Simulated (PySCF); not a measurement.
Gas-phase reaction: 2 C₃H₇ (i-propyl) + 2 H₂ = 3 C₂H₆

Computed with PySCF (xtb for GFN2) and rigid-rotor harmonic-oscillator thermochemistry at 1 bar. 'Table' is the NASA 1993 thermochemical table (part measured, part estimated). † marks an energy on the PBE0/def2-TZVP geometry and frequencies; other levels use their own. MP2 freezes the core. Open shells (unrestricted): C₃H₇ (i-propyl) (multiplicity 2); the rest are closed-shell singlets. GFN2 has no spin-polarisation term. MP2 isn't extrapolated to the basis-set limit; its ΔH°(298 K) is -445.9 kJ in def2-SVP and -445.3 kJ in def2-TZVPP. The harmonic model lacks anharmonicity and excited electronic states, which grow with temperature; levels with a mode under 35 cm⁻¹ are left out. Internal rotation in C₃H₇ (i-propyl), C₂H₆ is treated as a harmonic vibration of one conformer, which makes the entropy rough. The table's entry may be an old estimate for C₃H₇ (i-propyl) (not checked at source).

log10 K (1 bar standard state):

```json
[
 {"T (K)": "1000", "table": "14.2", "GFN2-xTB": "16.9", "MP2/def2-SVP†": "13.5", "MP2/def2-TZVPP†": "13.4"},
 {"T (K)": "1200", "table": "10.3", "GFN2-xTB": "12.1", "MP2/def2-SVP†": "9.3", "MP2/def2-TZVPP†": "9.3"},
 {"T (K)": "1400", "table": "7.5", "GFN2-xTB": "8.6", "MP2/def2-SVP†": "6.4", "MP2/def2-TZVPP†": "6.4"},
 {"T (K)": "2000", "table": "2.5", "GFN2-xTB": "2.3", "MP2/def2-SVP†": "1.1", "MP2/def2-TZVPP†": "1.0"},
 {"T (K)": "2500", "table": "0.1", "GFN2-xTB": "-0.6", "MP2/def2-SVP†": "-1.4", "MP2/def2-TZVPP†": "-1.4"}
]
```
Ten kJ in ΔG° is worth 0.52 decades in K at 1000 K and 0.21 at 2500 K.
